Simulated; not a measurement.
# the C face of 3C-SiC(111): modes of surface species

Aim: bond lengths and vibrational modes of species bound on the C face of 3C-SiC(111).

Calculated with an electronic-structure code; DFT PBE, scalar-relativistic, plane waves, PAW; PAW set soft_1.

### Step 1. The bulk crystal behind the slab

It takes space group F-43m (No. 216, cubic). The conventional cell has a = 4.370 Å, b = 4.370 Å, c = 4.370 Å, α = 90.00°, β = 90.00°, γ = 90.00°. Nearest to C lie 4 Si at 1.89 Å. Nearest to Si lie 4 C at 1.89 Å. Farther neighbours are not listed.

### Step 2. Relaxation of the host

The host crystal is relaxed at the same level, and its volume sets the scale of the cells that follow.

The input, input.yaml:

```yaml
crystal:
  lattice:
    - [0.0, 2.185, 2.185]
    - [2.185, 0.0, 2.185]
    - [2.185, 2.185, 0.0]
  atoms:
    - { symbol: C, position: [0.0, 0.0, 0.0] }
    - { symbol: Si, position: [0.25, 0.25, 0.25] }
kpoints:
  mp_grid: { grid: [12, 12, 12] }
hamiltonian:
  xc: pbe
  pseudopotentials: { kind: paw, paw: { folder: soft_1 } }
scf:
  occupations: { method: gaussian, width: 0.02 }
output:
  forces: true
  stress: true
  eigenvalues: true
relax:
  adjacent_minimum: "off"
  f_tol: 0.002
  max_steps: 60
  cell: { stress_tol: 0.02 }
```

Run with:

```console
dft run input.yaml --threads 8 --pin off --max-ram 20480MiB --backend cpu --events-out ev --progress --plain --runs-dir out
```

Numbers of over 12 decimals in the logs are rounded to 6 here.

What it wrote:

```text
The last accepted step is kept in <dir> (removed where the run ends without a failure and the disk answers)
Engine: dft, aarch64-unknown-linux-gnu
Pseudopotentials: kind: paw
Pseudopotential: C, paw, valence charge 4, recommended cutoff 420 eV (normal), soft_1/C.paw
Pseudopotential: Si, paw, valence charge 4, recommended cutoff 420 eV (normal), soft_1/Si.paw
Functional definition: PBE
[...]
--- Relaxed structure (3 steps of the walk, 3 accepted, 1 SCFs on fresh bases) ---
  F+E_penalty+E_count = -887.16294756 eV   max|allowed force component| = 1.133e-16 eV/Å   (the final SCF, on the basis selected at the relaxed cell)
  cell:  # Å, volume = 21.0011 Å³
    - [0, 2.189797, 2.189797]
    - [2.189797, 0, 2.189797]
    - [2.189797, 2.189797, 0]
  atoms:
    - { symbol: C, position: [0, 0, 0] }
    - { symbol: Si, position: [0.25, 0.25, 0.25] }
[key lines of the parts left out:]
SCF converged after 5 iterations
Free energy (F): -887.162948 eV
Fermi energy:    9.982215 eV
P = ⅓ Tr σ = 0.0171 GPa (0.171 kbar)
```

It took 2.3 s on 8 threads of Arm Neoverse N1, shared host; peak memory 0.3 GiB.

The steps of the relaxation:

```tsv
step	energy less that of the first step (eV)	largest force component (eV/Å)	pressure (GPa)	volume (Å³)
1	0.0000	0.0000	1.44	20.86
2	-0.0004	0.0000	0.67	20.94
3	-0.0005	0.0000	0.01	21.00
4*	-0.0006	0.0000	0.02	21.00
```

Relaxation steps marked * repeat the geometry before them on a plane-wave basis chosen anew for their cell, so energy and pressure can jump there.

Forces are held to the 24 operations that the run works with; a distortion that breaks them can't arise in this run.

```tsv
conventional cell, symmetrised	before	after	change
a (Å)	4.370	4.380	+0.2 %
b (Å)	4.370	4.380	+0.2 %
c (Å)	4.370	4.380	+0.2 %
volume (Å³/atom)	10.43	10.50	+0.7 %
```

Final coordinates:

```
C Si
1.0
     0.00000    2.18980    2.18980
     2.18980    0.00000    2.18980
     2.18980    2.18980    0.00000
C Si
1 1
Direct
  0.00000 0.00000 0.00000
  0.25000 0.25000 0.25000
```

This step gave:

```
pressure          : 0.01706 GPa
gap on the k-mesh : 1.373 eV
volume per atom   : 10.50 Å³
```

The forces vanish by symmetry.

### Step 3. Letting the atoms settle: H

The slab carries H. Its plane takes the lattice constant of the bulk relaxed at this level. The lowest layers and the H atoms that close the back face are held, and the other atoms relax. The program lengthens the typed cell of 28.3 Å along the normal to 50.4 Å, as its cut-off of the electrostatics needs, and moves no atom.

System of this step: H on the C face of 3C-SiC(111). The cell holds 12 atoms: 5 Si, 5 C and 2 H. Its edges and angles: a = 3.097 Å, b = 3.097 Å, c = 50.404 Å, α = 90.0°, β = 90.0°, γ = 120.0°. It derives from SiC. Vacuum lies along c.

The input, input.yaml:

```yaml
crystal:
  lattice:
    - [3.0968445599, 0.0, 0.0]
    - [-1.54842228, 2.6819456003, 0.0]
    - [0.0, 0.0, 28.334916069]
  atoms:
    - { symbol: Si, position: [0.0, 0.0, 0.317973] }
    - { symbol: C, position: [0.333333, 0.666667, 0.340283] }
    - { symbol: Si, position: [0.333333, 0.666667, 0.407211] }
    - { symbol: C, position: [0.666667, 0.333333, 0.429521] }
    - { symbol: Si, position: [0.666667, 0.333333, 0.49645] }
    - { symbol: C, position: [0.0, 0.0, 0.518759] }
    - { symbol: Si, position: [0.0, 0.0, 0.585688] }
    - { symbol: C, position: [0.333333, 0.666667, 0.607998] }
    - { symbol: Si, position: [0.333333, 0.666667, 0.674926] }
    - { symbol: C, position: [0.666667, 0.333333, 0.697236] }
    - { symbol: H, position: [0.0, 0.0, 0.265272] }
    - { symbol: H, position: [0.666667, 0.333333, 0.734728] }
  periodic: [true, true, false]
kpoints:
  mp_grid: { grid: [10, 10, 1] }
hamiltonian:
  xc: pbe
  pseudopotentials: { kind: paw, paw: { folder: soft_1 } }
scf:
  occupations: { method: gaussian, width: 0.03 }
output:
  forces: true
  eigenvalues: true
relax:
  adjacent_minimum: "off"
  f_tol: 0.003
  max_steps: 120
  constraints: [{ sites: [0, 1, 10] }]
```

What it wrote:

```text
Warning: crystal.periodic: the lattice vector that does not repeat stood 0.000° off the slab's normal, 28.335 Å along it as the deck builds it. The run solves the slab on a vector along the normal, 50.404 Å long, with every atom where it was (on the deck's vector they left 15.03 Å outside them, and the widest stretch free of ions among them is 1.90 Å). A fractional position that the run reports is one of the run's ce [...]
Warning: the atoms were moved onto the symmetric positions of the space group found under crystal.symmetry.tolerance 1.0e-5 (fractional; no operation is sought that the atoms, as they stand in a round, miss by more than twice it, and no atom is moved by as much as it), and the run uses the moved positions. Before a round's move an operation carried an atom to 3.10e-6 Å from where it should land, the largest such dist [...]
[...]
crystal.periodic: the lattice vector that does not repeat stood 0.000° off the slab's normal, 28.335 Å along it as the deck builds it. The run solves the slab on a vector along the normal, 50.404 Å long, with every atom where it was (on the deck's vector they left 15.03 Å outside them, and the widest stretch free of ions among them is 1.90 Å). A fractional position that the run reports is one of the run's cell, which [...]
[...]
Crystal: 12 atoms, lattice volume = 418.634 Å³
Basis set: ecut = 420 eV, 8137 PW (Γ), exchange–correlation on 48×48×720 points (8 copies of the dense FFT grid, shifted against one another)
Bands: 33, of which v1, the nominal top of the filled ones, is band 21 counted from 1 (20 counted from 0)
Symmetry: 6 space group operations
[...]
k-points: 14 of 100 (time reversal used)
[...]
SCF iter   1: F=—  HF=-4477.473395 eV  |F-HF|=—  |Δ(HF+E_count)|=         —  Δρ=7.75e-2  dr2=3.15e1  ethr=3.10e-3  ⟨swp⟩=14.1  Hψ=4335  notcnv=0  defer=4
[...]
SCF iter  13: F=-4467.604565 eV  HF=-4467.604565 eV  |F-HF|=6.37e-11  |Δ(HF+E_count)|=   3.53e-9  Δρ=2.51e-7  dr2=3.88e-10  ethr=4.44e-12  ⟨swp⟩=3.5  Hψ=1787  notcnv=0
SCF 1 converged in 13 iterations: F = -4467.604565 eV  dr2 = 3.88e-10
[...]
relax step   1: F+E_penalty+E_count = -4467.60456548 eV  Δ(F+E_penalty+E_count) = +0.000e0 eV  max|allowed force component| = 1.985e0 eV/Å  Δτ_max = 0.0000 Å  (13 SCF iters, dr2 threshold 2.25e-7 eV, accepted)
[...]
SCF iter   5: F=-4467.640048 eV  HF=-4467.640053 eV  |F-HF|=4.21e-6  |Δ(HF+E_count)|=   2.34e-5  Δρ=3.51e-5  dr2=7.72e-6  ethr=2.38e-7  ⟨swp⟩=22.8  Hψ=4009  notcnv=0
SCF 2 converged in 5 iterations: F = -4467.640048 eV  dr2 = 7.72e-6
[...]
relax step   2: F+E_penalty+E_count = -4467.64004838 eV  Δ(F+E_penalty+E_count) = -3.548e-2 eV  max|allowed force component| = 5.844e-1 eV/Å  Δτ_max = 0.0308 Å  (5 SCF iters, dr2 threshold 1.00e-4 eV, accepted)
SCF iter   1: F=—  HF=-4467.644785 eV  |F-HF|=—  |Δ(HF+E_count)|=         —  Δρ=7.36e-4  dr2=2.29e-3  ethr=7.29e-5  ⟨swp⟩=3.0  Hψ=1007  notcnv=0  defer=77
[...]
SCF iter   4: F=-4467.644214 eV  HF=-4467.644228 eV  |F-HF|=1.42e-5  |Δ(HF+E_count)|=   9.10e-6  Δρ=3.11e-5  dr2=1.63e-5  ethr=5.08e-8  ⟨swp⟩=20.8  Hψ=3744  notcnv=0
SCF 3 converged in 4 iterations: F = -4467.644214 eV  dr2 = 1.63e-5
[...]
relax step   3: F+E_penalty+E_count = -4467.64421399 eV  Δ(F+E_penalty+E_count) = -4.166e-3 eV  max|allowed force component| = 4.374e-2 eV/Å  Δτ_max = 0.0089 Å  (4 SCF iters, dr2 threshold 2.13e-5 eV, accepted)
[...]
relax step   4: F+E_penalty+E_count = -4467.64384952 eV  Δ(F+E_penalty+E_count) = +3.645e-4 eV  max|allowed force component| = 1.081e-1 eV/Å  Δτ_max = 0.0040 Å  (8 SCF iters, dr2 threshold 1.20e-7 eV, rejected (line search))
[...]
relax step   5: F+E_penalty+E_count = -4467.64425143 eV  Δ(F+E_penalty+E_count) = -3.743e-5 eV  max|allowed force component| = 4.245e-3 eV/Å  Δτ_max = 0.0008 Å  (6 SCF iters, dr2 threshold 1.00e-7 eV, accepted)
SCF iter   1: F=—  HF=-4467.644186 eV  |F-HF|=—  |Δ(HF+E_count)|=         —  Δρ=2.71e-5  dr2=4.14e-6  ethr=2.02e-7  ⟨swp⟩=2.4  Hψ=970  notcnv=0
[...]
SCF iter   7: F=-4467.644252 eV  HF=-4467.644252 eV  |F-HF|=9.09e-13  |Δ(HF+E_count)|=  2.82e-11  Δρ=6.73e-8  dr2=1.96e-11  ethr=1.00e-12  ⟨swp⟩=3.9  Hψ=1518  notcnv=0
SCF 6 converged in 7 iterations: F = -4467.644252 eV  dr2 = 1.96e-11
relax step   6: F+E_penalty+E_count = -4467.64425222 eV  Δ(F+E_penalty+E_count) = -7.985e-7 eV  max|allowed force component| = 1.078e-3 eV/Å  Δτ_max = 0.0004 Å  (7 SCF iters, accepted)
SCF converged after 7 iterations
Free energy (F): -4467.644252 eV
[...]
Internal energy: -4467.644252 eV  (E = F + TS)
E sigma→0 (E₀):  -4467.644252 eV
Fermi energy:    -4.027223 eV
[...]
--- Forces (eV/Å), atoms counted from 1 ---
  atom   1  Si     0.00000000    -0.00000000     0.33474199
  atom   2  C      0.00000000     0.00000000    -0.22083177
  atom   3  Si     0.00000000    -0.00000000     0.00009948
  atom   4  C      0.00000000     0.00000000    -0.00060411
  atom   5  Si     0.00000000    -0.00000000     0.00054005
  atom   6  C      0.00000000     0.00000000    -0.00107779
  atom   7  Si     0.00000000    -0.00000000     0.00061039
  atom   8  C      0.00000000     0.00000000    -0.00097054
  atom   9  Si     0.00000000    -0.00000000     0.00013493
  atom  10  C     -0.00000000     0.00000000     0.00104338
  atom  11  H     -0.00000000    -0.00000000    -0.11332719
  atom  12  H     -0.00000000    -0.00000000    -0.00036047
  max |Σ_I F_I| component: 1.65e-6 eV/Å
--- Band table (eV; the first three rows and the last of 14) ---
  k-point 0: bands = [... 17 lower, -5.1350, -5.1350, -4.9371, -4.9371, -1.5878 (-1.5879°), -0.5124, 0.1413, 0.3292, ... 8 higher]
  k-point 1: bands = [... 17 lower, -5.5787, -5.4136, -5.2691, -5.0193, -1.4110 (-1.4111°), -0.3097, 0.3072, 0.5894, ... 8 higher]
  k-point 2: bands = [... 17 lower, -6.1111, -5.6501, -5.6132, -5.3112, -0.9199 (-0.9200°), -0.5026 (-0.5026°), -0.1874 (-0.1876°), 0.2783, ... 8 higher]
  k-point 13: bands = [... 17 lower, -7.5388, -7.4802, -7.3686, -6.9291, -0.9377, -0.8448, -0.1404, -0.1018, ... 8 higher]
  ° read free of the cell's end (the report's vacuum.weakly_bound_levels)
--- Relaxed structure (6 steps of the walk, 5 accepted, 0 SCFs on fresh bases) ---
  F+E_penalty+E_count = -4467.64425222 eV   max|allowed force component| = 1.078e-3 eV/Å
  cell:  # Å, volume = 418.6338 Å³
    - [3.096844, 2.8867538284779825e-11, 0.0]
    - [-1.548422, 2.681946, 0.0]
    - [0.0, 0.0, 50.403993]
  atoms:
    - { symbol: Si, position: [0.0, 0.0, 0.178750] }
    - { symbol: C, position: [0.333333, 0.666667, 0.191292] }
    - { symbol: Si, position: [0.333333, 0.666667, 0.228879] }
    - { symbol: C, position: [0.666667, 0.333333, 0.241412] }
    - { symbol: Si, position: [0.666667, 0.333333, 0.279037] }
    - { symbol: C, position: [0, 0, 0.291584] }
    - { symbol: Si, position: [0, 0, 0.329202] }
    - { symbol: C, position: [0.333333, 0.666667, 0.341770] }
    - { symbol: Si, position: [0.333333, 0.666667, 0.379373] }
    - { symbol: C, position: [0.666667, 0.333333, 0.391202] }
    - { symbol: H, position: [0.0, 0.0, 0.149124] }
    - { symbol: H, position: [0.666667, 0.333333, 0.413145] }
```

The job ended after 40 s (8 threads; peak memory 1 GiB; 5 min of CPU time).

Relaxation path:

```tsv
step	energy less that of the first step (eV)	largest force component (eV/Å)
1	0.0000	1.9851
2	-0.0355	0.5844
3	-0.0396	0.0437
4	-0.0393	0.1081
5	-0.0397	0.0042
6	-0.0397	0.0011
```

Relaxation step 4 was tried and not accepted.

Forces are held to the 6 operations that the run works with; a distortion that breaks them can't arise in this run.

The atoms that moved most (Å):

```tsv
atom	dx	dy	dz	length
C10	0.000	0.000	-0.038	0.038
H12	0.000	0.000	0.006	0.006
```

The largest force component left on a free atom is 1.1 meV/Å.

[end of part 1 of 3]

[Logs are printed without paths, hosts, clocks, repeated set-up lines and the standing remarks that a program may print on its own settings, such as how far it seeks lower states.]

[Hosts, paths, dates, database ids (printed as entryN), source tags and the programs' standing remarks are cut or masked in the printed files.]
